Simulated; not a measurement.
Unnamed-code run on a (111) slab of Na2S (cut from a parent of space group no. 225; 9 atoms in the cell): self-consistent single point.

Method: PBE (plane waves, PAW; the unnamed code).

```
CELL_PARAMETERS angstrom
      4.61060     0.00000     0.00000
      2.30530     3.99290     0.00000
      0.00000     0.00000    23.41138
ATOMIC_POSITIONS crystal
  Na 0.00000 0.00000 0.29900
  Na 0.66667 0.66667 0.37940
  Na 0.33333 0.33333 0.45980
  Na 0.00000 0.00000 0.54020
  Na 0.66667 0.66667 0.62060
  Na 0.33333 0.33333 0.70100
  S  0.33333 0.33333 0.33920
  S  0.66667 0.66667 0.50000
  S  0.00000 0.00000 0.66080
```

Reference input (self-consistent single point, DFT, PBE, plane waves, default PAW files): basis.ecutwfc = 30.9 Ry; kpoints.mp_grid.grid = 6 6 1; hamiltonian.xc = pbe; hamiltonian.pseudopotentials = {kind: paw} (the program's default PAW files); scf.occupations.method = fermi_dirac; scf.occupations.width = 0.0015 Ry. This run's input differs from it in these lines:

Input for the unnamed code:
```diff
@@ -17,3 +17,3 @@
 basis:
-  ecutwfc: 30.9 Ry
+  ecutwfc: 18.4 Ry
 kpoints:
```

Log, with long lists cut:

```
SCF iter   1: F=—  HF=-11631.222173 eV  |F-HF|=—  |Δ(HF+E_count)|=         —  Δρ=7.59e-3  dr2=6.44e-2  ethr=1.77e-3  ⟨swp⟩=8.1  Hψ=1426  notcnv=0
all-band conjugate gradients solve this SCF's bands
preconditioner: auto → Resta (q_TF=auto, 2.025 Å⁻¹)
SCF iter   2: F=—  HF=-11631.171143 eV  |F-HF|=—  |Δ(HF+E_count)|=   5.10e-2  Δρ=2.36e-3  dr2=4.84e-3  ethr=8.94e-5  ⟨swp⟩=2.0  Hψ=661  notcnv=0  defer=25
   [... lines left out ...]
SCF iter   4: F=—  HF=-11631.172816 eV  |F-HF|=—  |Δ(HF+E_count)|=   3.95e-4  Δρ=5.85e-5  dr2=2.57e-5  ethr=9.01e-7  ⟨swp⟩=2.4  Hψ=394  notcnv=0  defer=25
SCF iter   5: F=—  HF=-11631.174517 eV  |F-HF|=—  |Δ(HF+E_count)|=   1.70e-3  Δρ=2.01e-5  dr2=1.62e-6  ethr=3.57e-8  ⟨swp⟩=2.0  Hψ=553  notcnv=0  defer=25
SCF iter   6: F=—  HF=-11631.174517 eV  |F-HF|=—  |Δ(HF+E_count)|=   1.96e-7  Δρ=6.27e-6  dr2=4.62e-7  ethr=2.25e-9  ⟨swp⟩=3.0  Hψ=522  notcnv=0  defer=25
SCF iter   7: F=-11631.174517 eV  HF=-11631.174517 eV  |F-HF|=2.10e-8  |Δ(HF+E_count)|=   1.30e-7  Δρ=1.45e-6  dr2=1.92e-8  ethr=1.39e-10  ⟨swp⟩=9.6  Hψ=1358  notcnv=0
SCF 1 converged in 7 iterations: F = -11631.174517 eV  dr2 = 1.92e-8
Free energy (F): -11631.174517 eV
Internal energy: -11631.174517 eV  (E = F + TS)
E sigma→0 (E₀):  -11631.174517 eV
Fermi energy:    0.250123 eV
--- Forces (eV/Å), atoms counted from 1 ---
  atom   1  Na     0.00000000     0.00000000     0.14979958
  atom   2  Na    -0.00000000    -0.00000000     0.03420174
  atom   3  Na     0.00000000     0.00000000     0.00655317
  atom   4  Na    -0.00000000    -0.00000000    -0.00655317
  atom   5  Na     0.00000000     0.00000000    -0.03420174
  atom   6  Na    -0.00000000    -0.00000000    -0.14979958
  atom   7  S     -0.00000000    -0.00000000    -0.24522882
  atom   8  S      0.00000000     0.00000000     0.00000000
  atom   9  S      0.00000000     0.00000000     0.24522882
--- Stress (GPa, compression-positive) ---
       -0.330671      -0.000000      -0.000000
        0.000000      -0.330671      -0.000000
       -0.000000      -0.000000       0.070481
  P = ⅓ Tr σ = -0.1970 GPa (-1.970 kbar)
  The stress holds the Pulay correction. Without it, at fixed plane waves, as pw.x and ABINIT print it: P = -6.8449 GPa
```

The run converged in 7 iterations. Against the reference run the free energy rises by 296 meV/atom, the largest force goes from 0.254 to 0.245 eV/Å and the gap on the mesh moves little (2.286 to 2.287 eV).

The starting cell has typed, rounded lattice constants, without a prior relaxation at this level. The slab is cut from that crystal, and its faces are unrelaxed. Its lattice was rescaled by up to half a per cent. Spin polarisation is off, though cut faces can carry moments; a gap of a slab can lie between surface states. The cutoff lies below the one recommended for these files.
